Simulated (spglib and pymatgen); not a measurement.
```cif
data_Al9B12Nd3O36
_chemical_formula_sum 'Nd3 Al9 B12 O36'
_space_group_name_H-M_alt 'R32 :H'
_space_group_IT_number 155
_space_group_name_Hall 'R 3 2"'
_cell_length_a 9.41214
_cell_length_b 9.41214
_cell_length_c 7.39100
_cell_angle_alpha 90.000
_cell_angle_beta 90.000
_cell_angle_gamma 120.000
loop_
_atom_site_label
_atom_site_type_symbol
_atom_site_symmetry_multiplicity
_atom_site_Wyckoff_symbol
_atom_site_fract_x
_atom_site_fract_y
_atom_site_fract_z
_atom_site_occupancy
Nd1 Nd 3 a 0.00000 0.00000 0.00000 1
Al1 Al 9 d 0.00000 0.44436 0.00000 1
B1 B 9 e 0.44181 0.44181 0.50000 1
B2 B 3 b 0.00000 0.00000 0.50000 1
O1 O 18 f 0.18648 0.21961 0.19256 1
O2 O 9 e 0.85144 0.85144 0.50000 1
O3 O 9 e 0.59046 0.59046 0.50000 1
```

Task: Describe the stacking of atomic layers parallel to (001) and the surface mesh of an ideal cut.

Result: Surface mesh 9.412 Å × 9.412 Å, angle 120.0°, area 76.72 Å². The stacking repeats (up to a lateral shift) every 2.464 Å. Layers (atoms within 0.1 Å grouped), per mesh:

| layer | height (Å) | atoms | gap to next (Å) |
|---|---|---|---|
| 1 | 0.00 | O3 | 0.19 |
| 2 | 0.19 | B4 O6 | 0.19 |
| 3 | 0.38 | O3 | 1.04 |
| 4 | 1.42 | Al3 Nd | 1.04 |

The structure is the DFT-relaxed one (GGA, GGA+U or r2SCAN) of Materials Project entry mp-7337. By spglib and pymatgen, symprec 0.01 Å.
